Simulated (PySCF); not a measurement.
Gas-phase reaction: 3 COS + 2 O3 ⇌ 3 SO2 + 3 CO

Method: PySCF energies (xtb for GFN2) plus ideal-gas RRHO corrections (1 bar). The comparison is the NASA 1993 polynomial table, which mixes measured and estimated data. After a fit of one offset per element over all species, the range-separated, M06-2X, PBE0/def2-QZVP and CCSD(T)/def2-TZVPP enthalpies, where run, lie to one side of the table for O3 (+19 kJ/mol): a fault of the table's entry, another state or a shared error of the levels is possible; this was not checked at source. † marks an energy on the PBE0/def2-TZVP geometry and frequencies; other levels use their own. MP2 and CCSD(T) freeze the core. 6-31G* has spherical d functions here. All species are closed-shell singlets. B3LYP is the form with VWN-RPA correlation. MP2 isn't extrapolated to the basis-set limit; its ΔH°(298 K) is -714.5 kJ in def2-SVP and -1026.9 kJ in def2-TZVPP. CCSD(T) isn't extrapolated to the basis-set limit; its ΔH°(298 K) is -736.8 kJ in def2-SVP and -1047.9 kJ in def2-TZVPP. The harmonic model lacks anharmonicity and excited electronic states, which grow with temperature; levels with a mode under 35 cm⁻¹ are left out. Strong static correlation: O3. Warning, large T1 diagnostic: O3, SO2 (CCSD(T)/def2-TZVPP†).

log10 K (1 bar standard state):

| T (K) | table | B3LYP/6-31G* | CCSD(T)/def2-TZVPP† | GFN2-xTB | MP2/def2-SVP† | PBE/def2-TZVP† |
|---|---|---|---|---|---|---|
| 600 | 103.5 | 71.8 | 100.0 | 67.3 | 71.0 | 80.2 |
| 1600 | 43.7 | 32.1 | 42.7 | 30.3 | 31.8 | 35.3 |
| 1800 | 39.6 | 29.4 | 38.8 | 27.7 | 29.1 | 32.2 |
| 2000 | 36.4 | 27.2 | 35.7 | 25.7 | 27.0 | 29.8 |
| 2500 | 30.5 | 23.3 | 30.1 | 22.1 | 23.1 | 25.3 |
Ten kJ in ΔG° is worth 0.87 decades in K at 600 K and 0.21 at 2500 K.
